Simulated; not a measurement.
Worked example: self-consistent single point of the (111) slab of Li2O (cut from a parent of space group no. 225; 12 atoms in the cell) in the unnamed code.

Method of the run: LDA (PW92), default PAW files made with PBE (plane waves; the unnamed code).

The change in words: vacuum of 12 angstrom (first run: 14 Å). Reference geometry:
```yaml
crystal:
  lattice:
    - [3.25050, 0.00000, 0.00000]
    - [1.62525, 2.81501, 0.00000]
    - [0.00000, 0.00000, 23.28900]
  atoms:
    - { symbol: Li, position: [0.33333, 0.33333, 0.30057] }
    - { symbol: Li, position: [0.00000, 0.00000, 0.35755] }
    - { symbol: Li, position: [0.66667, 0.66667, 0.41453] }
    - { symbol: Li, position: [0.33333, 0.33333, 0.47151] }
    - { symbol: Li, position: [0.00000, 0.00000, 0.52849] }
    - { symbol: Li, position: [0.66667, 0.66667, 0.58547] }
    - { symbol: Li, position: [0.33333, 0.33333, 0.64245] }
    - { symbol: Li, position: [0.00000, 0.00000, 0.69943] }
    - { symbol: O, position: [0.66667, 0.66667, 0.32906] }
    - { symbol: O, position: [0.00000, 0.00000, 0.44302] }
    - { symbol: O, position: [0.33333, 0.33333, 0.55698] }
    - { symbol: O, position: [0.66667, 0.66667, 0.67094] }
```

Reference input (self-consistent single point, DFT, LDA (PW92), plane waves, default PAW files made with PBE): basis.ecutwfc = 420 eV; kpoints.mp_grid.grid = 8 8 1; hamiltonian.xc = lda; hamiltonian.pseudopotentials = {kind: paw} (the program's default PAW files); scf.occupations.method = fermi_dirac; scf.occupations.width = 0.02 eV. This run's input differs from it in these lines:

Input for the unnamed code:
```diff
@@ -5,16 +5,16 @@
     - [1.625250, 2.815015, 0.000000]
-    - [0.000000, 0.000000, 23.289004]
+    - [0.000000, 0.000000, 21.289006]
   atoms:
-    - { symbol: Li, position: [0.333333, 0.333333, 0.300571] }
-    - { symbol: Li, position: [0.000000, 0.000000, 0.357551] }
-    - { symbol: Li, position: [0.666667, 0.666667, 0.414530] }
-    - { symbol: Li, position: [0.333333, 0.333333, 0.471510] }
-    - { symbol: Li, position: [1.000000, 0.000000, 0.528490] }
-    - { symbol: Li, position: [0.666667, 0.666667, 0.585470] }
-    - { symbol: Li, position: [0.333333, 0.333333, 0.642449] }
-    - { symbol: Li, position: [0.000000, 0.000000, 0.699429] }
-    - { symbol: O, position: [0.666667, 0.666667, 0.329061] }
-    - { symbol: O, position: [1.000000, 0.000000, 0.443020] }
-    - { symbol: O, position: [0.333333, 0.333333, 0.556980] }
-    - { symbol: O, position: [0.666667, 0.666667, 0.670939] }
+    - { symbol: Li, position: [0.333333, 0.333333, 0.281836] }
+    - { symbol: Li, position: [0.000000, 0.000000, 0.344169] }
+    - { symbol: Li, position: [0.666667, 0.666667, 0.406501] }
+    - { symbol: Li, position: [0.333333, 0.333333, 0.468834] }
+    - { symbol: Li, position: [0.000000, 0.000000, 0.531166] }
+    - { symbol: Li, position: [0.666667, 0.666667, 0.593499] }
+    - { symbol: Li, position: [0.333333, 0.333333, 0.655831] }
+    - { symbol: Li, position: [0.000000, 0.000000, 0.718164] }
+    - { symbol: O, position: [0.666667, 0.666667, 0.313002] }
+    - { symbol: O, position: [0.000000, 0.000000, 0.437667] }
+    - { symbol: O, position: [0.333333, 0.333333, 0.562333] }
+    - { symbol: O, position: [0.666667, 0.666667, 0.686998] }
 basis:
```

Output (repeated stretches shortened):

```
SCF iter   1: F=—  HF=-3846.770007 eV  |F-HF|=—  |Δ(HF+E_count)|=         —  Δρ=1.06e-2  dr2=1.88e-1  ethr=1.77e-3  ⟨swp⟩=7.0  Hψ=1726  notcnv=0  defer=10
all-band conjugate gradients solve this SCF's bands
preconditioner: auto → none
SCF iter   2: F=—  HF=-3846.708169 eV  |F-HF|=—  |Δ(HF+E_count)|=   6.18e-2  Δρ=7.46e-3  dr2=7.36e-2  ethr=3.91e-4  ⟨swp⟩=2.0  Hψ=678  notcnv=0  defer=42
   [... lines left out ...]
SCF iter   5: F=—  HF=-3846.681836 eV  |F-HF|=—  |Δ(HF+E_count)|=   4.32e-4  Δρ=1.13e-4  dr2=2.67e-5  ethr=2.42e-6  ⟨swp⟩=2.5  Hψ=563  notcnv=0  defer=42
SCF iter   6: F=—  HF=-3846.681835 eV  |F-HF|=—  |Δ(HF+E_count)|=   9.70e-7  Δρ=6.73e-5  dr2=8.08e-6  ethr=5.56e-8  ⟨swp⟩=2.0  Hψ=489  notcnv=0  defer=42
SCF iter   7: F=—  HF=-3846.681839 eV  |F-HF|=—  |Δ(HF+E_count)|=   3.47e-6  Δρ=1.38e-5  dr2=3.43e-7  ethr=1.68e-8  ⟨swp⟩=2.0  Hψ=474  notcnv=0  defer=42
SCF iter   8: F=-3846.681839 eV  HF=-3846.681839 eV  |F-HF|=2.18e-8  |Δ(HF+E_count)|=   1.83e-7  Δρ=3.89e-6  dr2=1.49e-8  ethr=2.08e-10  ⟨swp⟩=15.8  Hψ=1889  notcnv=0
SCF 1 converged in 8 iterations: F = -3846.681839 eV  dr2 = 1.49e-8
Free energy (F): -3846.681839 eV
Internal energy: -3846.681839 eV  (E = F + TS)
E sigma→0 (E₀):  -3846.681839 eV
Fermi energy:    0.762195 eV
--- Forces (eV/Å), atoms counted from 1 ---
  atom   1  Li     0.00000000     0.00000000     0.34635537
  atom   2  Li    -0.00000000     0.00000000     0.01467936
  atom   3  Li     0.00000000     0.00000000     0.02007382
  atom   4  Li    -0.00000000    -0.00000000    -0.00248213
  atom   5  Li     0.00000000     0.00000000     0.00248213
  atom   6  Li    -0.00000000    -0.00000000    -0.02007382
  atom   7  Li     0.00000000     0.00000000    -0.01467936
  atom   8  Li    -0.00000000    -0.00000000    -0.34635537
  atom   9  O      0.00000000    -0.00000000    -0.06279184
   [... lines left out ...]
  atom  12  O     -0.00000000     0.00000000     0.06279184
--- Stress (GPa, compression-positive) ---
       -4.424487       0.000000      -0.000000
       -0.000000      -4.424487      -0.000000
       -0.000000      -0.000000      -2.384243
  P = ⅓ Tr σ = -3.7444 GPa (-37.444 kbar)
  The stress holds the Pulay correction. Without it, at fixed plane waves, as pw.x and ABINIT print it: P = -4.0953 GPa
```

The run converged in 8 iterations. Against the reference run the free energy stays essentially unchanged (within 1 meV/atom), the largest force stays at 0.346 eV/Å and the gap on the mesh goes from 2.867 to 2.843 eV.

The starting cell has typed, rounded lattice constants, without a prior relaxation at this level. The slab is cut from that crystal, and its faces are unrelaxed. Its lattice was rescaled by up to half a per cent. Spin polarisation is off, though cut faces can carry moments; a gap of a slab can lie between surface states.
